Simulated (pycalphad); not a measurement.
Source of the numbers: pycalphad with the COST 507 light-alloy database (1999); pressure 1 atm. No gas phase is included, though pure Mg would boil below 1650 K. The database dates from 1999; later assessments differ in places, in temperatures and in the compounds included. Not assessed as a whole: an extrapolation from subsystems, which can miss ternary compounds. Diffusion is slow at the low end, where real alloys seldom reach equilibrium.

Question: How does the equilibrium phase assembly of Mg-1.83Al-1.16Cu-0.48Fe (at.%) change on cooling from 1650 K to 370 K?

Answer: 
```tsv
T (K)	phases above	phases below
1638.2	LIQUID	BCC_A2 + LIQUID
1264 ± 1	BCC_A2 + LIQUID	BCC_B2 + LIQUID
905.4	BCC_B2 + LIQUID	BCC_B2 + HCP_A3 + LIQUID
833.7	BCC_B2 + HCP_A3 + LIQUID	AL2FE + BCC_B2 + HCP_A3 + LIQUID
797.3	AL2FE + BCC_B2 + HCP_A3 + LIQUID	AL2FE + BCC_B2 + HCP_A3 + LAVES_C15
699.0	AL2FE + BCC_B2 + HCP_A3 + LAVES_C15	AL2FE + HCP_A3 + LAVES_C15
643.9	AL2FE + HCP_A3 + LAVES_C15	AL2FE + AL5FE2 + HCP_A3 + LAVES_C15
482.7	AL2FE + AL5FE2 + HCP_A3 + LAVES_C15	AL5FE2 + HCP_A3 + LAVES_C15
370.0	AL5FE2 + HCP_A3 + LAVES_C15	AL5FE2 + HCP_A3 + LAVES_C15 + LAVES_C36
```
Changes were sought between steps of 40 K, so a narrower field can be missed.

Database names, with the compositions (at.%) that they take in these runs: AL2FE: Al 67 Fe 33; LAVES_C15: Cu 42 Mg 33 Al 23-25; AL5FE2: Al 71 Fe 29; LAVES_C36: Cu 38 Mg 33 Al 29. BCC_A2 is bcc; BCC_B2 is ordered bcc (B2); HCP_A3 is hcp.
